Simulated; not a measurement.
Gd, multiplicity 9 (typed; the unrestricted solution is spin-contaminated) (core potentials on Gd); HF/def2-QZVPP.

The program was given this input:
Input for the program:
```yaml
crystal:
  periodic: [false, false, false]
  atoms:
    - {symbol: Gd, position_ang: [0.00000000, 0.00000000, 0.00000000]}
basis:
  gaussian:
    orbitals: def2-QZVPP.json
hamiltonian:
  xc: hf
magnetization: {spin_polarized: true, initial_magnetization: 8}
```
The basis file holds def2-QZVPP in the JSON format of the Basis Set Exchange.

It wrote (shortened):

```
Functional definition: HF
basis functions trapped inside cores are left out: 1
1262 factors; their error is unknown
mean field evaluation 1: about -20767.0494 eV, gradient 3.5e1 eV
mean field evaluation 2: about -20769.9826 eV, gradient 3.9e1 eV
mean field evaluation 4: about -20771.3375 eV, gradient 1.2e0 eV
mean field evaluation 8: about -20771.5838 eV, gradient 2.4e-1 eV
mean field evaluation 16: about -20771.8366 eV, gradient 2.2e-3 eV
mean field evaluation 32: about -20773.4074 eV, gradient 6.7e-1 eV
mean field evaluation 64: about -20767.0494 eV, gradient 3.5e1 eV
mean field evaluation 96: about -20769.4772 eV, gradient 8.5e0 eV
mean field evaluation 128: about -20772.7637 eV, gradient 3.3e0 eV
mean field evaluation 160: about -20773.2307 eV, gradient 3.0e0 eV
mean field evaluation 192: about -20773.3781 eV, gradient 1.2e0 eV
mean field evaluation 224: about -20772.0403 eV, gradient 3.7e1 eV
mean field evaluation 256: about -20771.8299 eV, gradient 4.0e-1 eV
mean field evaluation 288: about -20771.3138 eV, gradient 1.3e0 eV
mean field evaluation 320: about -20771.0819 eV, gradient 1.2e0 eV
mean field evaluation 352: about -20771.5915 eV, gradient 6.8e-2 eV
mean field evaluation 384: about -20761.0004 eV, gradient 1.2e1 eV
mean field -20773.43482366 eV, -763.4096490296 hartree, gradient 1.1e-5 eV, S^2 20.154968; 7 other end points of the search recorded, 0 dependent functions left out
reference -20773.43482366 eV, -763.4096490296 hartree; 22, 14 occupied and 115, 123 virtual orbitals, 1262 factors
Total energy: -20773.43482366 eV, -763.4096490296 hartree
```
